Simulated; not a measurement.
# How a calculation on a (001) slab of GeSe (parent structure as set up here; 6 atoms in the cell) responds to its settings

```
GeSe
1.0
    3.80354     0.00000     0.00000
   -1.90177     3.29396     0.00000
    0.00000     0.00000    22.04300
Ge Se
3 3
Cartesian
  0.00000   0.00000   8.41119
  1.90177   1.09798  11.72710
  0.00000   2.19597  15.04300
  1.90177   1.09798   7.00000
  0.00000   2.19597  10.31579
  0.00000   0.00000  13.63170
```

Base run A: PBE, self-consistent single point.

Its settings: basis.ecutwfc = 420 eV; kpoints.mp_grid.grid = 7 7 1; hamiltonian.xc = pbe; hamiltonian.pseudopotentials = {kind: paw} (the program's default PAW files); scf.occupations.method = cold; scf.occupations.width = 0.1 eV.

The starting cell was generated: these elements placed on a structure prototype, without a prior relaxation; it need not be a known phase or ordering of this composition. The slab is cut from that crystal, and its faces are unrelaxed. Its lattice was rescaled in the plane by a random factor within 2.5 % of one. Spin polarisation is off, though cut faces can carry moments. The two faces of this cut differ, and no dipole correction was used.

ΔF is the free energy per atom less that of run A. 

Run A gave: largest force (eV/Å) 0.930; TS (meV/atom) 0.4.

Runs:
- B: scf.occupations.method, scf.occupations.width = gaussian, 0.3 eV
- C: scf.occupations.method, scf.occupations.width = methfessel_paxton, 0.3 eV
- D: scf.occupations.method, scf.occupations.width = fixed, default

What does run B change against A?

The free energy drops by 4.9 meV/atom and the largest force goes from 0.930 to 0.947 eV/Å.

| run | ΔF (meV/atom) | largest force (eV/Å) | TS (meV/atom) |
|---|---|---|---|
| A | 0.00 | 0.930 | 0.4 |
| B | -4.9 | 0.947 | 8.3 |
| C | -0.68 | 0.940 | -0.2 |
| D | -0.14 | 0.926 | 0.0 |

Keys are those of the program.
